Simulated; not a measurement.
This concerns the formation energy of the neutral Cu_Sn in SnS2 (CdI2 type, P-3m1). Reaction: 32 SnS2 (CdI2 type) + Cu (fcc) → cell A + Sn (white tin).

Cell A: a supercell of 96 sites of SnS2 (CdI2 type, P-3m1) with Cu on a Sn site (6 S at 2.42 Å); partly filled levels (a metallic host or states in the gap) with PBE; an odd number of electrons; spin state with PBE: net moment 1.0 μB a cell, k-point mesh 2×2×2.
```yaml
crystal:
  lattice:
    - [14.67664, 0.00000, 0.00000]
    - [-7.33832, 12.71035, 0.00000]
    - [0.00000, 0.00000, 11.61759]
  atoms:
    - { symbol: S, position: [0.16708, 0.08317, 0.12385] }
    - { symbol: Sn, position: [0.00000, 0.00000, 0.25000] }
    - { symbol: S, position: [0.08317, 0.16708, 0.37615] }
    - { symbol: S, position: [0.16756, 0.08465, 0.62290] }
    - { symbol: Sn, position: [0.00000, 0.00000, 0.75000] }
    - { symbol: S, position: [0.08465, 0.16756, 0.87710] }
    - { symbol: S, position: [0.16788, 0.33394, 0.12177] }
    - { symbol: Sn, position: [0.00016, 0.25008, 0.24827] }
    - { symbol: S, position: [0.08317, 0.41609, 0.37615] }
    - { symbol: S, position: [0.16622, 0.33311, 0.62309] }
    - { symbol: Sn, position: [0.00059, 0.25030, 0.75040] }
    - { symbol: S, position: [0.08465, 0.41709, 0.87710] }
    - { symbol: S, position: [0.16708, 0.58391, 0.12385] }
    - { symbol: Sn, position: [0.00000, 0.50000, 0.25000] }
    - { symbol: S, position: [0.08308, 0.66616, 0.37823] }
    - { symbol: S, position: [0.16756, 0.58291, 0.62290] }
    - { symbol: Sn, position: [0.00000, 0.50000, 0.75000] }
    - { symbol: S, position: [0.08335, 0.66670, 0.87634] }
    - { symbol: S, position: [0.16667, 0.83333, 0.12485] }
    - { symbol: Sn, position: [0.99984, 0.74992, 0.25173] }
    - { symbol: S, position: [0.08308, 0.91692, 0.37823] }
    - { symbol: S, position: [0.16667, 0.83333, 0.62291] }
    - { symbol: Sn, position: [0.99941, 0.74970, 0.74960] }
    - { symbol: S, position: [0.08335, 0.91665, 0.87634] }
    - { symbol: S, position: [0.41609, 0.08317, 0.12385] }
    - { symbol: Sn, position: [0.25008, 0.00016, 0.25173] }
    - { symbol: S, position: [0.33394, 0.16788, 0.37823] }
    - { symbol: S, position: [0.41709, 0.08465, 0.62290] }
    - { symbol: Sn, position: [0.25030, 0.00059, 0.74960] }
    - { symbol: S, position: [0.33311, 0.16622, 0.87691] }
    - { symbol: S, position: [0.41672, 0.33344, 0.12279] }
    - { symbol: Sn, position: [0.25049, 0.25049, 0.25000] }
    - { symbol: S, position: [0.33344, 0.41672, 0.37721] }
    - { symbol: S, position: [0.42206, 0.34411, 0.63045] }
    - { symbol: Sn, position: [0.25243, 0.25243, 0.75000] }
    - { symbol: S, position: [0.34411, 0.42206, 0.86955] }
    - { symbol: S, position: [0.41672, 0.58328, 0.12279] }
    - { symbol: Sn, position: [0.25049, 0.50000, 0.25000] }
    - { symbol: S, position: [0.33394, 0.66606, 0.37823] }
    - { symbol: S, position: [0.42206, 0.57794, 0.63045] }
    - { symbol: Sn, position: [0.25243, 0.50000, 0.75000] }
    - { symbol: S, position: [0.33311, 0.66689, 0.87691] }
    - { symbol: S, position: [0.41609, 0.83292, 0.12385] }
    - { symbol: Sn, position: [0.25008, 0.74992, 0.25173] }
    - { symbol: S, position: [0.33384, 0.91692, 0.37823] }
    - { symbol: S, position: [0.41709, 0.83244, 0.62290] }
    - { symbol: Sn, position: [0.25030, 0.74970, 0.74960] }
    - { symbol: S, position: [0.33330, 0.91665, 0.87634] }
    - { symbol: S, position: [0.66616, 0.08308, 0.12177] }
    - { symbol: Sn, position: [0.50000, 0.00000, 0.25000] }
    - { symbol: S, position: [0.58391, 0.16708, 0.37615] }
    - { symbol: S, position: [0.66670, 0.08335, 0.62366] }
    - { symbol: Sn, position: [0.50000, 0.00000, 0.75000] }
    - { symbol: S, position: [0.58291, 0.16756, 0.87710] }
    - { symbol: S, position: [0.66606, 0.33394, 0.12177] }
    - { symbol: Sn, position: [0.50000, 0.25049, 0.25000] }
    - { symbol: S, position: [0.58328, 0.41672, 0.37721] }
    - { symbol: S, position: [0.66689, 0.33311, 0.62309] }
    - { symbol: Sn, position: [0.50000, 0.25243, 0.75000] }
    - { symbol: S, position: [0.57794, 0.42206, 0.86955] }
    - { symbol: S, position: [0.66656, 0.58328, 0.12279] }
    - { symbol: Sn, position: [0.50000, 0.50000, 0.25000] }
    - { symbol: S, position: [0.58328, 0.66656, 0.37721] }
    - { symbol: S, position: [0.65589, 0.57794, 0.63045] }
    - { symbol: Cu, position: [0.50000, 0.50000, 0.75000] }
    - { symbol: S, position: [0.57794, 0.65589, 0.86955] }
    - { symbol: S, position: [0.66606, 0.83212, 0.12177] }
    - { symbol: Sn, position: [0.50000, 0.74951, 0.25000] }
    - { symbol: S, position: [0.58391, 0.91683, 0.37615] }
    - { symbol: S, position: [0.66689, 0.83378, 0.62309] }
    - { symbol: Sn, position: [0.50000, 0.74757, 0.75000] }
    - { symbol: S, position: [0.58291, 0.91535, 0.87710] }
    - { symbol: S, position: [0.91692, 0.08308, 0.12177] }
    - { symbol: Sn, position: [0.74992, 0.99984, 0.24827] }
    - { symbol: S, position: [0.83333, 0.16667, 0.37515] }
    - { symbol: S, position: [0.91665, 0.08335, 0.62366] }
    - { symbol: Sn, position: [0.74970, 0.99941, 0.75040] }
    - { symbol: S, position: [0.83333, 0.16667, 0.87709] }
    - { symbol: S, position: [0.91692, 0.33384, 0.12177] }
    - { symbol: Sn, position: [0.74992, 0.25008, 0.24827] }
    - { symbol: S, position: [0.83292, 0.41609, 0.37615] }
    - { symbol: S, position: [0.91665, 0.33330, 0.62366] }
    - { symbol: Sn, position: [0.74970, 0.25030, 0.75040] }
    - { symbol: S, position: [0.83244, 0.41709, 0.87710] }
    - { symbol: S, position: [0.91683, 0.58391, 0.12385] }
    - { symbol: Sn, position: [0.74951, 0.50000, 0.25000] }
    - { symbol: S, position: [0.83212, 0.66606, 0.37823] }
    - { symbol: S, position: [0.91535, 0.58291, 0.62290] }
    - { symbol: Sn, position: [0.74757, 0.50000, 0.75000] }
    - { symbol: S, position: [0.83378, 0.66689, 0.87691] }
    - { symbol: S, position: [0.91683, 0.83292, 0.12385] }
    - { symbol: Sn, position: [0.74951, 0.74951, 0.25000] }
    - { symbol: S, position: [0.83292, 0.91683, 0.37615] }
    - { symbol: S, position: [0.91535, 0.83244, 0.62290] }
    - { symbol: Sn, position: [0.74757, 0.74757, 0.75000] }
    - { symbol: S, position: [0.83244, 0.91535, 0.87710] }
```

Reference: Sn (white tin, I4₁/amd), 2 atoms in the cell, k-point mesh 22×22×22 on the run's own vectors. Conventional cell: a = 5.863 Å, b = 5.863 Å, c = 3.168 Å, α = 90.00°, β = 90.00°, γ = 90.00°.

Reference: SnS2 (CdI2 type, P-3m1), 96 atoms in the cell, the relaxed perfect crystal repeated, atoms not moved again, k-point mesh 2×2×2 on the run's own vectors.

Reference: Cu (fcc, Fm-3m), 1 atom in the cell; spin state with PBE: run without spin, k-point mesh 28×28×28 on the run's own vectors. Conventional cell: a = 3.563 Å, b = 3.563 Å, c = 3.563 Å, α = 90.00°, β = 90.00°, γ = 90.00°.

All numbers come from an electronic-structure code, plane waves with PAW, the program's default PAW set, cutoff 420 eV. The structures are at rest with PBE+D3(BJ), within the held lattices; other levels are single points on them. Neutral cells; Fermi-Dirac smearing of at most 0.10 eV in the solids, energies taken to zero width. The lattices are those relaxed with PBE+D3(BJ), so at other levels the solids can be strained, which adds to the spread. Larger cells are relaxed from a start prepared with the learned potential CHGNet, on a coarser mesh till forces fall under 0.03 eV/Å, which some starts already meet. A dispersion term (D3(BJ), or D4 for r2SCAN) was computed beside these levels and is taken off wherever the name lacks it. Nuclei at rest; no vibrational terms. The structures are the rest points that the relaxations reached, not proven lowest. Spin-orbit coupling is left out. No Hubbard U is applied. Spin states are those reached from the starting moments, not proven ground states. No correction for cell size. Mesh and cell size may move defect energies by 0.1 eV or more. The value holds for the reservoirs listed; other chemical potentials shift it.

Problem. What is the computed value (PBE+D3(BJ))?

Solution. 2.72 eV, for 32 SnS2 (CdI2 type) + Cu (fcc) → cell A + Sn (white tin).

Problem. How does the value move with the functional?

Solution. 
| Method | value (eV) | less PBE+D3(BJ) |
|---|---|---|
| PBE | 2.33 | -0.39 |

The levels shown span 0.39 eV, from PBE (2.33) to PBE+D3(BJ) (2.72).
